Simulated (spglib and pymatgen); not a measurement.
**Ti$_{3}$(TeSe)$_{2}$: a form to analyse**

```cif
data_Se4Te4Ti6
_chemical_formula_sum 'Ti6 Te4 Se4'
_space_group_name_H-M_alt 'C2/m'
_space_group_IT_number 12
_space_group_name_Hall '-C 2y'
_cell_length_a 13.95481
_cell_length_b 3.78369
_cell_length_c 6.77719
_cell_angle_alpha 90.000
_cell_angle_beta 117.088
_cell_angle_gamma 90.000
loop_
_atom_site_label
_atom_site_type_symbol
_atom_site_symmetry_multiplicity
_atom_site_Wyckoff_symbol
_atom_site_fract_x
_atom_site_fract_y
_atom_site_fract_z
_atom_site_occupancy
Ti1 Ti 4 i 0.25367 0.00000 0.19305 1
Ti2 Ti 2 a 0.00000 0.00000 0.00000 1
Te1 Te 4 i 0.13370 0.50000 0.31144 1
Se1 Se 4 i 0.11640 0.00000 0.78760 1
```

Question: Compute the powder pattern for Cu Kα radiation (λ = 1.54184 Å).

Answer: Simulated powder pattern, Cu Kα, λ = 1.54184 Å (kinematic, ideal powder, no thermal factors, no anomalous dispersion; the 30 strongest lines at most, above 1 %, up to 2θ = 90°):

```
2θ (°)  d (Å)  I/Imax (%)        hkl
------  -----  ----------  ---------
15.11   5.864          17   (-2 0 1)
28.74   3.106          25      (400)
29.61   3.017          42      (002)
30.44   2.937          68      (111)
30.49   2.932          33   (-4 0 2)
30.87   2.897         100   (-3 1 1)
32.04   2.793          15      (310)
36.14   2.485          17   (-1 1 2)
38.15   2.359         7.8      (401)
38.66   2.329          23      (202)
39.49   2.282          29      (311)
40.05   2.251          17   (-6 0 2)
40.18   2.244          33   (-5 1 1)
46.86   1.939          46   (-3 1 3)
48.10   1.892          27      (020)
51.71   1.768          23      (511)
52.55   1.742          12   (-7 1 1)
52.58   1.740         8.2   (-8 0 2)
55.10   1.667          10      (113)
55.78   1.648          10   (-2 0 4)
56.70   1.624          12   (-7 1 3)
57.50   1.603          12      (022)
58.02   1.590          10   (-4 2 2)
59.52   1.553          12      (800)
63.34   1.468          10      (222)
64.32   1.448         7.8   (-6 2 2)
76.69   1.243         8.0   (-2 2 4)
77.64   1.230         8.5      (513)
79.92   1.200        10.0      (820)
80.33   1.195         7.9  (-11 1 3)
```

Coordinates from mp-1217118 of the Materials Project (computed, not measured). (spglib and pymatgen; tolerance 0.01 Å.)
